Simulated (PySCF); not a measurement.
Gas-phase reaction: SnH₂Cl₂ + 2 Cl = SnCl₄ + 2 H

Computed with PySCF and rigid-rotor harmonic-oscillator thermochemistry at 1 bar. † marks an energy on the PBE0/def2-TZVP geometry and frequencies; other levels use their own. MP2 and CCSD(T) freeze the core. Open shells (unrestricted): Cl (multiplicity 2), H (multiplicity 2); the rest are closed-shell singlets. Spin-orbit splitting is ignored; it lowers the true energy and changes the entropy of Cl. B3LYP is the form with VWN-RPA correlation. Sn: scalar-relativistic def2 core potential, no spin-orbit coupling. SnH₂Cl₂: computed as isolated molecules; such fragments, hydroxides, amides, oligomers or adducts are transient or little studied in the gas. MP2 isn't extrapolated to the basis-set limit. CCSD(T) isn't extrapolated to the basis-set limit.

| level | ΔH°(298 K), kJ |
|---|---|
| B3LYP/def2-TZVP† | (withheld) |
| CCSD(T)/def2-SVP† | (withheld) |
| MP2/def2-SVP† | (withheld) |
| MP2/def2-TZVPP† | -166 |
| PBE/def2-SVP | -150 |
| PBE/def2-TZVP† | (withheld) |
| ωB97M-V/def2-TZVP† | -130 |
| ωB97X-V/def2-TZVP† | -126 |

Some entries are withheld; supply them.


- B3LYP/def2-TZVP†, ΔH°(298 K), kJ: -87
- CCSD(T)/def2-SVP†, ΔH°(298 K), kJ: -86
- MP2/def2-SVP†, ΔH°(298 K), kJ: -139
- PBE/def2-TZVP†, ΔH°(298 K), kJ: -150
